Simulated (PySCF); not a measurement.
Gas-phase reaction: 2 Si3O3 + 3 SiH4 → 3 SiO2 + 6 SiH2

Method: PySCF energies plus ideal-gas RRHO corrections (1 bar). † marks an energy on the PBE0/def2-TZVP geometry and frequencies; other levels use their own. CCSD(T) freezes the core. 6-31G* has spherical d functions here. All species are closed-shell singlets. B3LYP is the form with VWN-RPA correlation. Si3O3: computed as isolated molecules; such fragments, hydroxides, amides, oligomers or adducts are transient or little studied in the gas. CCSD(T) isn't extrapolated to the basis-set limit; its ΔH°(298 K) is 2126.8 kJ in def2-SVP and 2177.9 kJ in def2-TZVPP. The harmonic model lacks anharmonicity and excited electronic states, which grow with temperature; levels with a mode under 35 cm⁻¹ are left out. Soft modes under 120 cm⁻¹ make the harmonic entropy rough for Si3O3. Warning, large T1 diagnostic: SiO2 (CCSD(T)/def2-SVP†, CCSD(T)/def2-TZVPP†).

ΔH° and ΔS° at 298 K: B3LYP/6-31G* 2166 kJ, 669 J/K; B3LYP/def2-TZVP† 2140 kJ, 664 J/K; CCSD(T)/def2-SVP† 2127 kJ, 664 J/K; CCSD(T)/def2-TZVPP† 2178 kJ, 664 J/K.

With the heat capacities included, give log10 K (1 bar) at 500, 800, 1200, 1400, 2500 K from B3LYP/6-31G*, B3LYP/def2-TZVP†, CCSD(T)/def2-SVP†, CCSD(T)/def2-TZVPP†.


```json
[
 {"T (K)": "500", "B3LYP/6-31G*": "-191.2", "B3LYP/def2-TZVP†": "-188.8", "CCSD(T)/def2-SVP†": "-187.4", "CCSD(T)/def2-TZVPP†": "-192.8"},
 {"T (K)": "800", "B3LYP/6-31G*": "-106.5", "B3LYP/def2-TZVP†": "-105.1", "CCSD(T)/def2-SVP†": "-104.2", "CCSD(T)/def2-TZVPP†": "-107.6"},
 {"T (K)": "1200", "B3LYP/6-31G*": "-59.7", "B3LYP/def2-TZVP†": "-58.8", "CCSD(T)/def2-SVP†": "-58.3", "CCSD(T)/def2-TZVPP†": "-60.5"},
 {"T (K)": "1400", "B3LYP/6-31G*": "-46.4", "B3LYP/def2-TZVP†": "-45.7", "CCSD(T)/def2-SVP†": "-45.2", "CCSD(T)/def2-TZVPP†": "-47.1"},
 {"T (K)": "2500", "B3LYP/6-31G*": "-11.7", "B3LYP/def2-TZVP†": "-11.4", "CCSD(T)/def2-SVP†": "-11.2", "CCSD(T)/def2-TZVPP†": "-12.2"}
]
```
